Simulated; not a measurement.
Unnamed-code run on CuI (R3m, 2 atoms in the cell): self-consistent single point.

Level of theory: PBEsol, default PAW files made with PBE (plane waves; the unnamed code).

The change in words: lattice scaled by 0.98; basis.ecutwfc: 420 eV → 565 eV. Reference geometry:
```xyz
2
Lattice="0.0000 3.0401 3.0401 3.0401 0.0000 3.0401 3.0401 3.0401 0.0000" Properties=species:S:1:pos:R:3 pbc="T T T"
Cu     0.0289     0.0289     0.0289
I      1.5201     1.5201     1.5201
```

Reference input (self-consistent single point, DFT, PBEsol, plane waves, default PAW files made with PBE): basis.ecutwfc = 420 eV; kpoints.mp_grid.grid = 7 7 7; hamiltonian.xc = pbesol; hamiltonian.pseudopotentials = {kind: paw} (the program's default PAW files); scf.occupations.method = fermi_dirac; scf.occupations.width = 0.05 eV. This run's input differs from it in these lines:

Input for the unnamed code:
```diff
@@ -2,5 +2,5 @@
   lattice:
-    - [0.000000, 3.040125, 3.040125]
-    - [3.040125, 0.000000, 3.040125]
-    - [3.040125, 3.040125, 0.000000]
+    - [0.000000, 2.979323, 2.979323]
+    - [2.979323, 0.000000, 2.979323]
+    - [2.979323, 2.979323, 0.000000]
   atoms:
@@ -9,3 +9,3 @@
 basis:
-  ecutwfc: 420.0
+  ecutwfc: 565.0
 kpoints:
```

The program printed (abridged):

```
SCF iter   1: F=—  HF=-14021.294757 eV  |F-HF|=—  |Δ(HF+E_count)|=         —  Δρ=8.45e-3  dr2=2.16e-2  ethr=1.77e-3  ⟨swp⟩=6.1  Hψ=4762  notcnv=0
all-band conjugate gradients solve this SCF's bands
preconditioner: auto → none
SCF iter   2: F=—  HF=-14021.299759 eV  |F-HF|=—  |Δ(HF+E_count)|=   5.00e-3  Δρ=1.16e-2  dr2=4.62e-2  ethr=6.01e-5  ⟨swp⟩=2.3  Hψ=2307  notcnv=0
SCF iter   3: F=—  HF=-14021.288459 eV  |F-HF|=—  |Δ(HF+E_count)|=   1.13e-2  Δρ=1.47e-3  dr2=5.90e-4  ethr=6.01e-5  ⟨swp⟩=2.0  Hψ=1883  notcnv=0
SCF iter   4: F=—  HF=-14021.288430 eV  |F-HF|=—  |Δ(HF+E_count)|=   2.96e-5  Δρ=3.36e-4  dr2=2.65e-5  ethr=1.64e-6  ⟨swp⟩=2.0  Hψ=1508  notcnv=0
SCF iter   5: F=—  HF=-14021.288454 eV  |F-HF|=—  |Δ(HF+E_count)|=   2.50e-5  Δρ=5.99e-5  dr2=1.01e-6  ethr=7.37e-8  ⟨swp⟩=2.0  Hψ=1296  notcnv=0
SCF iter   6: F=-14021.288454 eV  HF=-14021.288454 eV  |F-HF|=2.12e-8  |Δ(HF+E_count)|=   5.91e-7  Δρ=6.89e-6  dr2=2.75e-8  ethr=2.78e-10  ⟨swp⟩=7.0  Hψ=4660  notcnv=0
SCF 1 converged in 6 iterations: F = -14021.288454 eV  dr2 = 2.75e-8
Free energy (F): -14021.288454 eV
Internal energy: -14021.288454 eV  (E = F + TS)
E sigma→0 (E₀):  -14021.288454 eV
Entropy (-TS):   -0.000000 eV (-0.000 meV/atom)
Fermi energy:    9.383524 eV
--- Forces (eV/Å), atoms counted from 1 ---
  atom   1  Cu    -0.09967868    -0.09967868    -0.09967868
  atom   2  I      0.09965873     0.09965873     0.09965873
--- Stress (GPa, compression-positive) ---
       -0.402589       0.401163       0.401163
        0.401163      -0.402589       0.401163
        0.401163       0.401163      -0.402589
  P = ⅓ Tr σ = -0.4026 GPa (-4.026 kbar)
  The stress holds the Pulay correction. Without it, at fixed plane waves, as pw.x and ABINIT print it: P = -0.4061 GPa
```

The run converged in 6 iterations. Against the reference run the free energy falls by 19.8 meV/atom, the pressure goes from -2.83 to -0.40 GPa, the largest force goes from 0.123 to 0.173 eV/Å and the gap on the mesh goes from 0.976 to 1.136 eV.

The starting cell has typed, rounded lattice constants, without a prior relaxation at this level. Its lattice was rescaled by up to half a per cent. One atom was moved a little off its site on purpose. For this run, on top of that: lattice scaled by 0.98. Spin-orbit coupling is off. The unnamed code's pressure includes its estimate of the finite-basis (Pulay) stress.
